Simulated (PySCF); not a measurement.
Gas-phase reaction: C₃H₈ ⇌ C₃H₄ (allene) + 4 H

Method: PySCF energies plus ideal-gas RRHO corrections (1 bar). Table values come from the NASA 1993 polynomials. † marks an energy on the PBE0/def2-TZVP geometry and frequencies; other levels use their own. CCSD(T) freezes the core. 6-31G* has spherical d functions here. Open shells (unrestricted): H (multiplicity 2); the rest are closed-shell singlets. B3LYP is the form with VWN-RPA correlation. CCSD(T) isn't extrapolated to the basis-set limit; its ΔH°(298 K) is 1136.0 kJ in def2-SVP and 1159.0 kJ in def2-TZVPP. The harmonic model lacks anharmonicity and excited electronic states, which grow with temperature; levels with a mode under 35 cm⁻¹ are left out. Internal rotation in C₃H₈ is treated as a harmonic vibration of one conformer, which makes the entropy rough.

```tsv
level	ΔH°(298 K), kJ	minus table	ΔG°(1400 K), kJ
table	1167.6	-	509.2
B3LYP/6-31G*	1171.3	3.7	510.8
BLYP/def2-TZVP†	1102.1	-65.5	442.1
CCSD(T)/def2-TZVPP†	1159.0	-8.6	498.9
HF/6-31G*	963.8	-203.8	301.0
HF/def2-TZVP†	947.9	-219.7	287.8
PBE/def2-TZVP†	1112.8	-54.8	452.8
PBE0/def2-SVP†	1152.3	-15.3	492.3
LDA/def2-TZVP†	1245.9	78.3	585.9
ωB97M-V/def2-TZVP†	1159.0	-8.6	499.0
```
